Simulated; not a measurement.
## O vacancy (charge +2) in CeO2: levels by PBEsol and G0W0

Where do the states of O vacancy (charge +2) in CeO2 lie, and how far does G0W0 move them?

Method: PBEsol, HSE06, G0W0 and BSE in a supercell, plane waves, PAW.

In doubt: the elements are of a kind flagged for part-filled d or f shells, though by formal charges that shell is empty here, so the flag may not apply; a part-filled 4f shell, where there is one, can sit in one of many states (step 5), so energies may not be the lowest and differences between runs may mislead; derivatives with an open 4f shell can jump between states (step 5), which bears on forces and vibrations.

### Step 1. The starting structure

The cell holds 23 atoms: 8 Ce and 15 O. Cell: a = 7.647 Å, b = 7.647 Å, c = 7.647 Å, α = 60.0°, β = 60.0°, γ = 60.0°. It derives from CeO2. Nearest the centre at fractional (0.125, 0.125, 0.125): Ce2 at 2.43 Å, Ce3 at 2.43 Å, Ce5 at 2.43 Å, Ce1 at 2.43 Å, O17 at 2.54 Å, O20 at 2.54 Å, O18 at 2.54 Å, O22 at 2.54 Å. The cell carries charge +2.

The structure was relaxed with PBEsol (ions only). Spin-orbit coupling is left out unless a step names it.

### Step 2. The perfect supercell: PBEsol

This step: DFT, PBEsol, plane waves, PAW; PAW set soft_1.

Input file input.yaml:

```yaml
crystal:
  lattice:
    - [0.0, 5.4073, 5.4073]
    - [5.4073, 0.0, 5.4073]
    - [5.4073, 5.4073, 0.0]
  atoms:
    - { symbol: Ce, position: [0.0, 0.0, 0.0] }
    - { symbol: Ce, position: [0.0, 0.0, 0.5] }
    - { symbol: Ce, position: [0.0, 0.5, 0.0] }
    - { symbol: Ce, position: [0.0, 0.5, 0.5] }
    - { symbol: Ce, position: [0.5, 0.0, 0.0] }
    - { symbol: Ce, position: [0.5, 0.0, 0.5] }
    - { symbol: Ce, position: [0.5, 0.5, 0.0] }
    - { symbol: Ce, position: [0.5, 0.5, 0.5] }
    - { symbol: O, position: [0.125, 0.125, 0.125] }
    - { symbol: O, position: [0.125, 0.125, 0.625] }
    - { symbol: O, position: [0.125, 0.625, 0.125] }
    - { symbol: O, position: [0.125, 0.625, 0.625] }
    - { symbol: O, position: [0.625, 0.125, 0.125] }
    - { symbol: O, position: [0.625, 0.125, 0.625] }
    - { symbol: O, position: [0.625, 0.625, 0.125] }
    - { symbol: O, position: [0.625, 0.625, 0.625] }
    - { symbol: O, position: [0.375, 0.375, 0.375] }
    - { symbol: O, position: [0.375, 0.375, 0.875] }
    - { symbol: O, position: [0.375, 0.875, 0.375] }
    - { symbol: O, position: [0.375, 0.875, 0.875] }
    - { symbol: O, position: [0.875, 0.375, 0.375] }
    - { symbol: O, position: [0.875, 0.375, 0.875] }
    - { symbol: O, position: [0.875, 0.875, 0.375] }
    - { symbol: O, position: [0.875, 0.875, 0.875] }
kpoints:
  mp_grid: { grid: [2, 2, 2] }
hamiltonian:
  xc: pbesol
  pseudopotentials: { kind: paw, paw: { folder: soft_1 }, xc_functional: pbe }
scf:
  occupations: { method: fixed }
  n_extra_bands: 11
output:
  eigenvalues: true
  forces: true
  stress: true
```

The run is started by

```sh
dft run input.yaml --threads 8 --pin off --max-ram 17510MiB --backend cpu --events-out ev --progress --plain --runs-dir out
```

Numbers of over 12 decimals in the logs are rounded to 6 here.

Log:

```text
scf.n_extra_bands = 11 over 96 filled bands (N_el = 192.0): the run solves 107 bands
Engine: dft, aarch64-unknown-linux-gnu
Pseudopotentials: kind: paw
Pseudopotential: Ce, paw, valence charge 12, recommended cutoff 420 eV (normal), soft_1/Ce.paw
Pseudopotential: O, paw, valence charge 6, recommended cutoff 420 eV (normal), soft_1/O.paw
Functional definition: PBEsol
  exchange = pbesol_x
[...]
0.000000       0.000000      -0.909654
  P = ⅓ Tr σ = -0.9097 GPa (-9.097 kbar)
--- Band table (eV) ---
  k-point 0: bands = [... 92 lower, 10.0627, 10.0673, 10.0673, 10.0673, 12.6591, 12.6591, 12.6591, 12.6591, ... 7 higher]
  k-point 1: bands = [... 92 lower, 10.3993, 10.3993, 10.3993, 10.3993, 12.7689, 12.7689, 12.7689, 12.7689, ... 7 higher]
  k-point 2: bands = [... 92 lower, 10.7042, 10.7042, 10.7042, 10.7042, 12.7334, 12.7334, 12.7688, 12.7688, ... 7 higher]
[key lines of the parts left out:]
SCF converged after 10 iterations
Free energy (F): -60896.952082 eV
Fermi energy:    10.704167 eV
```

Wall time 1.4 s (8 threads of Arm Neoverse V2, shared host); peak memory 0.9 GiB.

Numbers from this step:

```
pressure             : -0.9097 GPa
gap                  : 1.955 eV
valence top at       : k = (0.000, -0.500, -0.500)
conduction bottom at : k = Γ
least direct gap     : 2.029 eV
```

In a supercell the zone is folded, so edges from different points of the primitive zone can meet at one k.

### Step 3. The perfect supercell: G0W0

G0W0 replaces the xc potential by the self-energy, built once from these orbitals. Only a window of levels is corrected, while the sums run over the empty bands that the input names. This step takes PAW set soft_1 files.

This step: G0W0 on PBEsol, plane waves, PAW; PAW set soft_1.

input.yaml, as its differences from that of step 2:

```diff
@@ -37,6 +37,6 @@
   occupations: { method: fixed }
-  n_extra_bands: 11
-output:
-  eigenvalues: true
-  forces: true
-  stress: true
+gw:
+  n_empty_bands: 376
+  ecut_chi: 90.0
+  qp_bands: [v5, c5]
+  screening: { model: contour_deformation }
```

Log:

```text
[...]
Crystal: 24 atoms, lattice volume = 316.207 Å³
Basis set: ecut = 420 eV, 6183 PW (Γ)
Bands: 120, of which v1, the nominal top of the filled ones, is band 96 counted from 1 (95 counted from 0)
Symmetry: 384 space group operations
[...]
k-points: 3 of 8
[...]
2    96     10.7042   -26.3903     4.0236   -22.8247  0.6954    11.1579    11.1622  root
[...]
2    98     12.7334   -23.1921   -11.5289   -36.8745  0.5776    15.2798    14.8869  root ?
     2    99     12.7688   -23.2460   -11.8836   -37.2801  0.5723    15.3382    14.9193  root ?
     2   100     12.7688   -23.2460   -11.8836   -37.2801  0.5723    15.3382    14.9193  root ?
     2   101     12.7688   -23.2460   -11.8836   -37.2801  0.5723    15.3382    14.9193  root ?
[key lines of the parts left out:]
SCF converged after 10 iterations
Free energy (F): -60896.952293 eV
Fermi energy:    10.704176 eV
```

Run time: 42 s. Hardware: 8 threads; peak memory 2.4 GiB.

Numbers from this step:

```yaml
bands_summed: 472
rpa_eps_infinity_on_this_mesh_eigenvalues: 7.760, 7.760, 7.760
plane_waves_in_the_screening_matrix: 609
g0w0_gap_on_the_mesh: 3.688 eV
k_of_the_valence_top: 0, -0.5, -0.5
k_of_the_conduction_bottom: 0, 0, 0
starting_gap_on_the_mesh: 1.955 eV
least_direct_g0w0_gap_on_the_computed_points: 3.725 eV
```

The gap on the mesh goes from 1.95 eV to 3.69 eV, a correction of +1.73 eV. The program marks an edge row as in doubt. Between the two edge states, bare exchange in place of the xc potential would open the gap by 17.07 eV, and correlation takes back 15.34 eV.

### Step 4. The perfect supercell: HSE06

The screened hybrid is the usual rung above semilocal functionals: a quarter of exact exchange, cut off beyond a few ångström.

This step: DFT, HSE06, plane waves, PAW; PAW set soft_1.

input.yaml, as its differences from that of step 3:

```diff
@@ -33,10 +33,8 @@
 hamiltonian:
-  xc: pbesol
-  pseudopotentials: { kind: paw, paw: { folder: soft_1 }, xc_functional: pbe }
+  xc: hse06
+  pseudopotentials: { kind: paw, paw: { folder: soft_1 } }
 scf:
   occupations: { method: fixed }
-gw:
-  n_empty_bands: 376
-  ecut_chi: 90.0
-  qp_bands: [v5, c5]
-  screening: { model: contour_deformation }
+  n_extra_bands: 7
+output:
+  eigenvalues: true
```

Log:

```text
[...]
davidson cushion auto → on  (no smearing: the cushion is to keep the highest requested band from converging to the state above it; pin scf.eigensolver.cushion to override)
Crystal: 24 atoms, lattice volume = 316.207 Å³
Basis set: ecut = 420 eV, 6183 PW (Γ)
Bands: 103, of which v1, the nominal top of the filled ones, is band 96 counted from 1 (95 counted from 0)
Symmetry: 384 space group operations
[...]
k-points: 3 of 8
[...]
Free energy (F): -61751.280150 eV
Frozen-core exchange: fock
[...]
Internal energy: -61751.280150 eV  (E = F + TS)
E sigma→0 (E₀):  -61751.280150 eV
Fermi energy:    10.032622 eV
[...]
--- Band table (eV) ---
  k-point 0: bands = [... 92 lower, 9.3886, 9.4083, 9.4083, 9.4083, 13.6227, 13.6227, 13.6227, 13.6227, ... 3 higher]
  k-point 1: bands = [... 92 lower, 9.6724, 9.6724, 9.6724, 9.6724, 13.7688, 13.7688, 13.7688, 13.7688, ... 3 higher]
  k-point 2: bands = [... 92 lower, 10.0326, 10.0326, 10.0326, 10.0326, 13.7227, 13.7227, 13.8049, 13.8049, ... 3 higher]
```

It took 32 s on 8 threads; peak memory 2.6 GiB.

This step gave:

| Item | Value |
| --- | --- |
| gap | 3.590 eV |
| valence top at | k = (0.000, -0.500, -0.500) |
| conduction bottom at | k = Γ |
| least direct gap | 3.690 eV |

The gap stands +1.64 eV against PBEsol.

### Step 5. Is the closed shell lowest? The triplet at this geometry

This step: DFT, PBEsol, plane waves, PAW; PAW set soft_1.

Input file input.yaml:

```yaml
crystal:
  lattice:
    - [0.0, 5.4073, 5.4073]
    - [5.4073, 0.0, 5.4073]
    - [5.4073, 5.4073, 0.0]
  atoms:
    - { symbol: Ce, position: [-0.0047714713, -0.0047714713, -0.0047714713] }
    - { symbol: Ce, position: [-0.0047714713, -0.0047714713, 0.514314414] }
    - { symbol: Ce, position: [-0.0047714713, 0.514314414, -0.0047714713] }
    - { symbol: Ce, position: [0.0038291239, 0.4987236254, 0.4987236254] }
    - { symbol: Ce, position: [0.514314414, -0.0047714713, -0.0047714713] }
    - { symbol: Ce, position: [0.4987236254, 0.0038291239, 0.4987236254] }
    - { symbol: Ce, position: [0.4987236254, 0.4987236254, 0.0038291239] }
    - { symbol: Ce, position: [0.4987236254, 0.4987236254, 0.4987236254] }
    - { symbol: O, position: [0.124670046, 0.124670046, 0.625329954] }
    - { symbol: O, position: [0.124670046, 0.625329954, 0.124670046] }
    - { symbol: O, position: [0.124670046, 0.625329954, 0.625329954] }
    - { symbol: O, position: [0.625329954, 0.124670046, 0.124670046] }
    - { symbol: O, position: [0.625329954, 0.124670046, 0.625329954] }
    - { symbol: O, position: [0.625329954, 0.625329954, 0.124670046] }
    - { symbol: O, position: [0.625, 0.625, 0.625] }
    - { symbol: O, position: [0.375, 0.375, 0.375] }
    - { symbol: O, position: [0.3596025886, 0.3596025886, 0.8903974114] }
    - { symbol: O, position: [0.3596025886, 0.8903974114, 0.3596025886] }
    - { symbol: O, position: [0.3596025886, 0.8903974114, 0.8903974114] }
    - { symbol: O, position: [0.8903974114, 0.3596025886, 0.3596025886] }
    - { symbol: O, position: [0.8903974114, 0.3596025886, 0.8903974114] }
    - { symbol: O, position: [0.8903974114, 0.8903974114, 0.3596025886] }
    - { symbol: O, position: [0.875, 0.875, 0.875] }
total_charge: 2
kpoints:
  mp_grid: { grid: [2, 2, 2] }
hamiltonian:
  xc: pbesol
  pseudopotentials: { kind: paw, paw: { folder: soft_1 }, xc_functional: pbe }
scf:
  occupations: { method: fermi_dirac, width: 0.01 }
  n_extra_bands: 11
output:
  eigenvalues: true
  forces: true
  stress: true
magnetization:
  spin_polarized: true
  initial_magnetization: 2.0
  spin_locking: { lock_magnetization: hard }
```

Log:

```text
[...]
k-point 1 ↑: bands = [... 88 lower, 9.9434, 9.9748, 10.1710, 10.1710, 12.5104, 12.5188, 12.5188, 12.5577, ... 8 higher]
  k-point 2 ↑: bands = [... 88 lower, 10.0848, 10.2764, 10.3550, 10.3550, 12.5108, 12.5366, 12.5366, 12.5701, ... 8 higher]
  k-point 2 ↓: bands = [... 88 lower, 10.1792, 10.3669, 10.4680, 10.4680, 12.6383, 12.6505, 12.6505, 12.6812, ... 8 higher]
[key lines of the parts left out:]
SCF converged after 19 iterations
Magnetization: 2.0000 μB (93.0000 up, 91.0000 down)
Free energy (F): -60357.910225 eV
Fermi energy:    11.430870 (↑ 12.501708, ↓ 10.360031) eV
P = ⅓ Tr σ = 6.8639 GPa (68.639 kbar)
```

Elapsed: 6.4 s, on 8 threads; peak memory 1.3 GiB.

### Step 6. The defect cell: PBEsol

input.yaml, as its differences from that of step 5:

```diff
@@ -36,3 +36,3 @@
 scf:
-  occupations: { method: fermi_dirac, width: 0.01 }
+  occupations: { method: fixed }
   n_extra_bands: 11
@@ -42,5 +42,13 @@
   stress: true
-magnetization:
-  spin_polarized: true
-  initial_magnetization: 2.0
-  spin_locking: { lock_magnetization: hard }
+  band_densities:
+    - { bands: [v5, v5] }
+    - { bands: [v4, v4] }
+    - { bands: [v3, v3] }
+    - { bands: [v2, v2] }
+    - { bands: [v1, v1] }
+    - { bands: [c1, c1] }
+    - { bands: [c2, c2] }
+    - { bands: [c3, c3] }
+    - { bands: [c4, c4] }
+    - { bands: [c5, c5] }
+  volumetric_format: npy
```

Log:

```text
[...]
Crystal: 23 atoms, lattice volume = 316.207 Å³
Basis set: ecut = 420 eV, 6183 PW (Γ), exchange–correlation on 108×108×108 points (8 copies of the dense FFT grid, shifted against one another)
Bands: 103, of which v1, the nominal top of the filled ones, is band 92 counted from 1 (91 counted from 0)
Symmetry: 24 space group operations
[...]
k-points: 3 of 8
[...]
SCF iter   1: F=—  HF=-60361.600964 eV  |F-HF|=—  |Δ(HF+E_count)|=         —  Δρ=5.01e-2  dr2=8.05e0  ethr=3.10e-3  ⟨swp⟩=3.0  Hψ=1231  notcnv=0  defer=8
[...]
SCF iter  15: F=-60359.878726 eV  HF=-60359.878726 eV  |F-HF|=2.23e-8  |Δ(HF+E_count)|=   8.07e-8  Δρ=2.59e-6  dr2=1.76e-8  ethr=5.43e-11  ⟨swp⟩=12.3  Hψ=2062  notcnv=0
SCF 1 converged in 15 iterations: F = -60359.878726 eV  dr2 = 1.76e-8
[...]
SCF converged after 15 iterations
Free energy (F): -60359.878726 eV
[...]
Internal energy: -60359.878726 eV  (E = F + TS)
E sigma→0 (E₀):  -60359.878726 eV
Fermi energy:    10.431588 eV
[...]
--- Forces (eV/Å), atoms counted from 1 ---
  atom   1  Ce     0.00184235     0.00184235     0.00184235
  atom   2  Ce    -0.00184235    -0.00184235     0.00184235
  atom   3  Ce    -0.00184235     0.00184235    -0.00184235
  atom   4  Ce     0.00769689    -0.00769689    -0.00769689
  atom   5  Ce     0.00184235    -0.00184235    -0.00184235
  atom   6  Ce    -0.00769689     0.00769689    -0.00769689
  atom   7  Ce    -0.00769689    -0.00769689     0.00769689
  atom   8  Ce     0.00769689     0.00769689     0.00769689
  atom   9  O      0.00000000    -0.00000000    -0.00011530
  atom  10  O      0.00000000    -0.00011530     0.00000000
  atom  11  O      0.00011530    -0.00000000     0.00000000
  atom  12  O     -0.00011530    -0.00000000     0.00000000
  atom  13  O      0.00000000     0.00011530    -0.00000000
  atom  14  O      0.00000000    -0.00000000     0.00011530
[...]
atom  19  O      0.00172269     0.00000000     0.00000000
  atom  20  O     -0.00172269     0.00000000     0.00000000
  atom  21  O     -0.00000000     0.00172269    -0.00000000
  atom  22  O     -0.00000000     0.00000000     0.00172269
  atom  23  O     -0.00000000     0.00000000     0.00000000
  max |Σ_I F_I| component: 2.95e-17 eV/Å
--- Stress (GPa, compression-positive) ---
        5.242272       0.000000      -0.000000
        0.000000       5.242272       0.000000
       -0.000000       0.000000       5.242272
  P = ⅓ Tr σ = 5.2423 GPa (52.423 kbar)
--- Band table (eV) ---
  k-point 0: bands = [... 88 lower, 9.8380, 9.8907, 9.8907, 9.8907, 12.2846, 12.2846, 12.2846, 12.2905, ... 7 higher]
  k-point 1: bands = [... 88 lower, 10.0177, 10.0282, 10.2558, 10.2558, 12.3142, 12.3142, 12.3527, 12.3878, ... 7 higher]
  k-point 2: bands = [... 88 lower, 10.1425, 10.3349, 10.4316, 10.4316, 12.3484, 12.3484, 12.3540, 12.3556, ... 7 higher]
--- Band densities, each state counted as filled ---
  window                                       electrons  max residual (eV)  cut levels
  bands: [v5, v5]                               2.000000             1.8e-6           3
  bands: [v4, v4]                               2.000000             1.8e-6           3
  bands: [v3, v3]                               2.000000             2.0e-6           1
  bands: [v2, v2]                               2.000000             1.5e-6           3
  bands: [v1, v1]                               2.000000             1.5e-6           3
  bands: [c1, c1]                               2.000000             2.8e-4           3
  bands: [c2, c2]                               2.000000             2.0e-6           3
  bands: [c3, c3]                               2.000000             1.2e-6           1
  bands: [c4, c4]                               2.000000             2.2e-6           2
  bands: [c5, c5]                               2.000000             2.6e-6           2
```

The job ended after 4.3 s (8 threads; peak memory 1 GiB; 29 s of CPU time).

This step gave:

- pressure: 5.242 GPa
- highest filled to lowest empty level: 1.853 eV
- highest filled level at: k = (0.000, -0.500, -0.500)
- lowest empty level at: k = Γ
- least direct gap: 1.917 eV

Levels on the run's own zero; densities are means over the k mesh. Frontier bands, by row:

```
band  lowest (eV)  highest (eV)  share of its density within 3 A of the centre  share of the cell's volume  participation ratio
  v5        9.838         10.14                                         0.4424                      0.3585               0.1413
  v4        9.838         10.14                                         0.4424                      0.3585               0.1413
  v3        9.891         10.33                                         0.2986                      0.3585                0.139
  v2        9.891         10.43                                         0.4494                      0.3585               0.1267
  v1        9.891         10.43                                         0.4494                      0.3585               0.1267
  c1        12.28         12.35                                          0.104                      0.3585                0.031
  c2        12.28         12.35                                          0.104                      0.3585                0.031
  c3        12.28         12.35                                         0.0611                      0.3585               0.0274
  c4        12.29         12.39                                          0.109                      0.3585               0.0307
  c5        12.29          12.4                                         0.3403                      0.3585               0.0476
```

Band density in the ac plane at fractional y = 0.125, through the centre, with atoms of O within 0.45 Å of it.

Ten steps, logarithmic in the rise over the least value, from '_' (0.00 Å⁻³) to '@' (0.15 Å⁻³), each cell a mean:
```
::..__________..::::........::::::......::
::::..________..::::::::::......__....::..
..::..__________..::........________......
..::..____________..........__________....
--==--::__________..--==--::..__________::
==****++::________::==****++::..______..::
==##@@%%++::______..==##@@%%++::..____..::
==##@@@@**--..____..--**@@@@%%++::........
--**@@@@##==::........--**@@@@**--....::..
..--**##**==::..::::..::--**##**==....::..
..::--====--..............--====--....::..
::::....::......::::..::......::....::::::
::::..__________..::..::..__________..::::
__....____________........____________....
__________________....::::..______________
__________________..--====--::____________
__________________::==**##**++::__________
__________________..==##@@@@%%++::________
______________......--**@@@@@@**--......__
______________..::::::--**####**==::::::..
________________::::....--======--....::::
```
Columns run along a (7.6 Å), rows up along c (7.6 Å). Atoms in or near the plane, at fractional coordinates: O at (0.12, 0.63), O at (0.63, 0.12), O at (0.63, 0.63).

Band density in the ac plane at fractional y = 0.125, through the centre, with atoms of O within 0.45 Å of it.

Ten steps, logarithmic in the rise over the least value, from '0' (0.00 Å⁻³) to '9' (0.15 Å⁻³), each cell a mean:
```
210000012211112221112
221000012222211101121
121000001211110000111
121000000111110000011
343200000134321000002
466520000246652100012
479852000147985210012
479963100136998521111
369974211113699631121
136764212212367641121
123443111111134431121
221121112212111211222
221000001212100000122
011000000111100000011
000000000112210000000
000000000134432000000
000000000246765200000
000000000147998520000
000000011136999631110
000000012223677642221
000000002211344431122
```
Columns run along a (7.6 Å), rows up along c (7.6 Å). Atoms in or near the plane, at fractional coordinates: O at (0.12, 0.63), O at (0.63, 0.12), O at (0.63, 0.63).

The triplet lies +1.97 eV from this closed shell.

(Continued in part 2 of 3.)

[Paths, hosts, dates, memory and timing lines, banners, echoed tables and standing remarks are left out of the program output.]

[Logs are printed without paths, hosts, clocks, repeated set-up lines and the standing remarks that a program may print on its own settings, such as how far it seeks lower states.]

[Runs of the session that timed out or met a known fault of the program may be left out.]

[Cells called generated may have been cut or substituted from an entry of the Crystallography Open Database or the Materials Project.]

[Hosts, paths, dates, database ids (printed as entryN), source tags and the programs' standing remarks are cut or masked in the printed files.]
